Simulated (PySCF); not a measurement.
Calculation: PySCF with r2SCAN-D4/def2-TZVP // r2SCAN-D4/def2-SVP. Isolated molecules, 0 K electronic values unless said otherwise. One relaxed conformer stands for a flexible species; it need not be the lowest. Excitations are Tamm–Dancoff values on a coarser integration grid. The basis has no diffuse functions, so Rydberg states are missing or too high.

Reference species (SMILES): `c1(cc2c(c(c1)C#N)ccs2)B` (neutral, multiplicity 1).

| Item | Result |
|---|---|
| brightest of the four lowest singlets (TDA) | 4.80 eV |
| S1–T1 gap (TDA) | 0.95 eV |
| S1 excitation (TDA) | 3.62 eV |
| LUMO | -3.31 eV |

Changed species: `Bc1cc2cc(C#N)ccc2s1`.

Predict the effect on the brightest of the four lowest singlets (TDA), S1–T1 gap (TDA), S1 excitation (TDA) and LUMO.

the brightest of the four lowest singlets (TDA) falls by 0.07 eV, to 4.73 eV; the S1–T1 gap (TDA) increases by 0.07 eV, to 1.02 eV; the S1 excitation (TDA) drops by 0.16 eV, to 3.46 eV; the LUMO falls by 0.16 eV, to -3.47 eV.
